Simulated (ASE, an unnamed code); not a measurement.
One thermal frame of composition Li2BeF4, cell Li32Be16F64, brought to this temperature after a much hotter stage [in the CHGNet run: it was liquid; mean temperature 909 K (target 920 K); density 1.79 g/cm³, volume +9 % from the start cell's], 920 K, computed in the unnamed code (plane waves, PAW) at several levels on the same positions and k-sampling (Γ only); no spin polarisation or spin-orbit coupling.

Warnings of the HSE06 run: stress exchange threshold loose, stress scf threshold loose. 

The frame comes from MD with CHGNet (ASE). The base level is PBE (cutoff 420 eV), whose static pressure on this k-sampling is -1.4 GPa. On the run's last frame a denser k-mesh moved the forces by 0.000 eV/Å rms, the static pressure by 0.00 GPa and the free energy by 0 meV/atom, which is about how far such values are converged. That check is the base level's; hybrids converge more slowly with the size of the cell. Differences between levels on one k-sampling err less than the absolute values. Cutoffs of the other levels: 500 eV for r2SCAN, the files' default (420 eV for most) otherwise. Volume per atom 13.13 Å³.

```json
[
 {"level": "PBE", "static pressure less the base's (GPa)": "0", "rms force change from the base (eV/Å)": "0", "gap at the supercell's Γ (eV)": "4.75", "cost": "(base)"},
 {"level": "r2SCAN", "static pressure less the base's (GPa)": "-2.1", "rms force change from the base (eV/Å)": "0.09", "gap at the supercell's Γ (eV)": "5.40", "cost": "about 120 core-seconds (a rough figure)"},
 {"level": "HSE06", "static pressure less the base's (GPa)": "-1.8", "rms force change from the base (eV/Å)": "0.12", "gap at the supercell's Γ (eV)": "6.71", "cost": "about 12 core-minutes (a rough figure)"}
]
```

The unnamed code is an electronic-structure program.
